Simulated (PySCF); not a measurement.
Gas-phase reaction: 4 AlClF2 ⇌ Al2F6 + 2 AlCl2F

Method: PySCF energies plus ideal-gas RRHO corrections (1 bar). The comparison is the NASA 1993 polynomial table, which mixes measured and estimated data. After a fit of one offset per element over all species, the range-separated, M06-2X, PBE0/def2-QZVP and CCSD(T)/def2-TZVPP enthalpies, where run, lie to one side of the table for Al2F6 (+36 kJ/mol): a fault of the table's entry, another state or a shared error of the levels is possible; this was not checked at source. S°(298 K) at PBE0/def2-TZVP differs from the NASA 1993 table for Al2F6 (+7 J/mol/K); whether the harmonic model or the table's entry is off was not settled. † marks an energy on the PBE0/def2-TZVP geometry and frequencies; other levels use their own. MP2 freezes the core. 6-31G* has spherical d functions here. All species are closed-shell singlets. B3LYP is the form with VWN-RPA correlation. MP2 isn't extrapolated to the basis-set limit; its ΔH°(298 K) is -246.3 kJ in def2-SVP and -200.4 kJ in def2-TZVPP. The harmonic model lacks anharmonicity and excited electronic states, which grow with temperature; levels with a mode under 35 cm⁻¹ are left out. Soft modes under 120 cm⁻¹ make the harmonic entropy rough for Al2F6. The table's entry may be an old estimate for AlClF2, Al2F6, AlCl2F (not checked at source).

ΔH° and ΔS° at 298 K: table -219 kJ, -181 J/K; B3LYP/def2-TZVP† -179 kJ, -180 J/K; HF/6-31G* -233 kJ, -184 J/K; M06-2X/def2-TZVP† -219 kJ, -180 J/K; MP2/def2-TZVPP† -200 kJ, -180 J/K; PBE/def2-SVP -236 kJ, -179 J/K.

Question: With the heat capacities included, give log10 K at 800, 1200, 1400, 2000, 2500 K for each.

Answer: 
```json
[
 {"T (K)": "800", "table": "5.0", "B3LYP/def2-TZVP†": "2.6", "HF/6-31G*": "5.9", "M06-2X/def2-TZVP†": "5.2", "MP2/def2-TZVPP†": "4.0", "PBE/def2-SVP": "6.3"},
 {"T (K)": "1200", "table": "0.5", "B3LYP/def2-TZVP†": "-1.1", "HF/6-31G*": "1.0", "M06-2X/def2-TZVP†": "0.7", "MP2/def2-TZVPP†": "-0.2", "PBE/def2-SVP": "1.4"},
 {"T (K)": "1400", "table": "-0.8", "B3LYP/def2-TZVP†": "-2.1", "HF/6-31G*": "-0.3", "M06-2X/def2-TZVP†": "-0.6", "MP2/def2-TZVPP†": "-1.3", "PBE/def2-SVP": "0.1"},
 {"T (K)": "2000", "table": "-3.0", "B3LYP/def2-TZVP†": "-3.8", "HF/6-31G*": "-2.7", "M06-2X/def2-TZVP†": "-2.8", "MP2/def2-TZVPP†": "-3.3", "PBE/def2-SVP": "-2.3"},
 {"T (K)": "2500", "table": "-4.0", "B3LYP/def2-TZVP†": "-4.6", "HF/6-31G*": "-3.7", "M06-2X/def2-TZVP†": "-3.8", "MP2/def2-TZVPP†": "-4.2", "PBE/def2-SVP": "-3.4"}
]
```
Ten kJ in ΔG° is worth 0.65 decades in K at 800 K and 0.21 at 2500 K. Holding ΔH° and ΔS° at their 298 K values would give -4.9 (table), -5.6 (B3LYP/def2-TZVP†), -4.7 (HF/6-31G*) at 2500 K.
